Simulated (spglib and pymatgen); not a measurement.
**Ho2(Ga3Ir)3: one structure**

```cif
data_Ga36Ho8Ir12
_chemical_formula_sum 'Ho8 Ga36 Ir12'
_space_group_name_H-M_alt 'Cmcm'
_space_group_IT_number 63
_space_group_name_Hall '-C 2c 2'
_cell_length_a 12.96164
_cell_length_b 7.50719
_cell_length_c 9.43827
_cell_angle_alpha 90.000
_cell_angle_beta 90.000
_cell_angle_gamma 90.000
loop_
_atom_site_label
_atom_site_type_symbol
_atom_site_symmetry_multiplicity
_atom_site_Wyckoff_symbol
_atom_site_fract_x
_atom_site_fract_y
_atom_site_fract_z
_atom_site_occupancy
Ho1 Ho 8 g 0.33578 0.33338 0.25000 1
Ga1 Ga 4 c 0.00000 0.12966 0.25000 1
Ga2 Ga 16 h 0.16705 0.16746 0.07967 1
Ga3 Ga 8 f 0.00000 0.66674 0.06716 1
Ga4 Ga 8 g 0.10324 0.44174 0.25000 1
Ir1 Ir 8 e 0.32854 0.00000 0.00000 1
Ir2 Ir 4 a 0.00000 0.00000 0.00000 1
```

Task: Compute the powder pattern for Cu Kα1 radiation (λ = 1.54056 Å).

Result: Simulated powder pattern, Cu Kα1, λ = 1.54056 Å (kinematic, ideal powder, no thermal factors, no anomalous dispersion; the 30 strongest lines at most, above 1 %, up to 2θ = 90°):

```csv
2θ (°),I/Imax (%),hkl
18.79,17,(002)
23.74,21,(310)
30.40,34,(022)
30.45,70,(312)
37.26,37,(023)
37.30,76,(313)
37.87,14,(421)
38.11,36,(004)
41.49,12,(512)
41.68,100,(330)
41.78,49,(600)
45.36,16,(024)
45.39,31,(314)
46.08,25,(332)
46.18,12,(602)
52.42,14,(042)
52.54,29,(622)
57.21,12,(623)
57.74,25,(334)
57.82,12,(604)
64.14,12,(026)
64.16,23,(316)
69.10,12,(352)
69.17,13,(642)
69.30,12,(912)
73.13,12,(353)
73.21,12,(643)
73.33,12,(913)
76.21,15,(930)
79.52,19,(626)
```

Structure: Materials Project mp-1212420, relaxed with DFT. (spglib and pymatgen; tolerance 0.01 Å.)
